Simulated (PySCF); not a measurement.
AlClH2S, SMILES [SH][AlH][Cl].

The structure is a stationary point at PBE0-D3(BJ)/def2-TZVP. Other conformers were not sampled.

Computed with TDA-ωB97X/def2-SVPD (PySCF).

Vertical excitations.  State labels are in the subgroup Cs.

```csv
state,symmetry,energy (eV),λ (nm),f,main pairs
S1,A',6.43,193,0.069,HOMO→LUMO 88 %
S2,A",6.52,190,0.005,"HOMO−1→LUMO 60 %, HOMO→LUMO+2 26 %"
S3,A",6.58,189,0.008,"HOMO→LUMO+1 30 %, HOMO→LUMO+2 29 %, HOMO−1→LUMO 28 %"
S4,A",6.83,182,0.074,"HOMO→LUMO+1 50 %, HOMO→LUMO+2 23 %, HOMO→LUMO+3 13 %"
S5,A',7.77,160,0.203,"HOMO−1→LUMO+1 53 %, HOMO−1→LUMO+2 30 %"
S6,A",7.79,159,0.025,"HOMO−3→LUMO 52 %, HOMO−4→LUMO 36 %"
S7,A",7.87,158,0.001,"HOMO−4→LUMO 56 %, HOMO−3→LUMO 38 %"
S8,A',8.03,154,0.096,"HOMO−2→LUMO 39 %, HOMO−1→LUMO+2 19 %, HOMO−1→LUMO+1 18 %, HOMO−1→LUMO+3 7 %"
S9,A',8.11,153,0.078,"HOMO−2→LUMO 49 %, HOMO−1→LUMO+2 21 %"
S10,A",8.33,149,0.049,"HOMO→LUMO+3 25 %, HOMO−2→LUMO+1 21 %, HOMO→LUMO+4 14 %, HOMO→LUMO+8 12 %"
T1,A',5.69,218,0,HOMO→LUMO 94 %
T2,A",6.13,202,0,"HOMO−1→LUMO 37 %, HOMO→LUMO+2 35 %, HOMO→LUMO+1 9 %"
T3,A",6.27,198,0,"HOMO−1→LUMO 45 %, HOMO→LUMO+2 33 %"
T4,A",6.50,191,0,"HOMO→LUMO+1 67 %, HOMO→LUMO+3 17 %"
```
Triplets are in the Tamm–Dancoff approximation.
